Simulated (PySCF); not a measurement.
C₈H₈, SMILES C=c1ccc(=C)cc1.

Geometry optimised at PBE-D3(BJ)/def2-SVP.

Two levels are set side by side: TDA-PBE/def2-SVPD (PySCF) and TDA-LC-ωPBE/def2-SVPD (PySCF). Vertical, same geometry. The lowest singlet is HOMO→LUMO+1 54 %, HOMO−1→LUMO 46 % with PBE and HOMO→LUMO 93 % with the other functional; states are paired by order. Differences are taken from unrounded values.

```
quantity                               TDA-LC-ωPBE
-------------------------------------  -----------
lowest singlet excitation (eV)                4.86
lowest triplet excitation (TDA) (eV)          1.74
first bright state (f over 0.05) (eV)         4.86
its oscillator strength                       1.37
```

Q: What does TDA-PBE give, and how far is it from TDA-LC-ωPBE? (The exact figures need the calculation; the answer reports its results.)

A: 
| quantity | TDA-PBE | TDA-PBE minus TDA-LC-ωPBE |
|---|---|---|
| lowest singlet excitation (eV) | 3.90 | -0.95 |
| lowest triplet excitation (TDA) (eV) | 1.76 | 0.03 |
| first bright state (f over 0.05) (eV) | 4.57 | -0.29 |
| its oscillator strength | 0.90 | -0.47 |

Functionals without exact exchange tend to place singlet excitations lower, as here. Differences between two approximate levels are no errors against the true value.

Rough cost on one machine, each run with all the roots and properties that it gave: TDA-LC-ωPBE against TDA-PBE about 4 times.
